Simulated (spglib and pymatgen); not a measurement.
## CdH₂O₂ structure problem

Given:

```
CELL_PARAMETERS angstrom
      3.03698    -5.67948     0.00000
      3.03698     5.67948     0.00000
     -1.11975     0.00000     3.07411
ATOMIC_POSITIONS crystal
  Cd 0.06644 0.79044 0.96818
  Cd 0.79044 0.06644 0.96818
  H  0.30421 0.66581 0.48399
  H  0.66581 0.30421 0.48399
  H  0.38434 0.38434 0.59769
  H  0.57775 0.57775 0.34646
  O  0.84202 0.34876 0.58097
  O  0.34876 0.84202 0.58097
  O  0.39625 0.39625 0.30707
  O  0.83696 0.83696 0.39849
```

### Question
Find the space group, the conventional cell and the occupied Wyckoff positions.

### Answer
Monoclinic, point group m, Pearson symbol mS20; the primitive cell holds 10 atoms. Sites, in one of the equivalent choices of origin:

Space group Cm (No. 8); a = 6.0740 Å, b = 11.3590 Å, c = 3.2717 Å, α = γ = 90.00°, β = 110.01°

| atom | site | symmetry | x | y | z |
|---|---|---|---|---|---|
| Cd | 4b | 1 | 0.0716 | 0.1380 | 0.0318 |
| H | 4b | 1 | 0.0150 | 0.3192 | 0.5160 |
| H | 2a | m | 0.1157 | 0.5000 | 0.4023 |
| H | 2a | m | 0.4222 | 0.0000 | 0.6535 |
| O | 4b | 1 | 0.4046 | 0.2466 | 0.4190 |
| O | 2a | m | 0.1038 | 0.5000 | 0.6929 |
| O | 2a | m | 0.1630 | 0.0000 | 0.6015 |

The structure is the DFT-relaxed one (GGA, GGA+U or r2SCAN) of Materials Project entry mp-28508. Worked out with spglib and pymatgen to 0.01 Å.
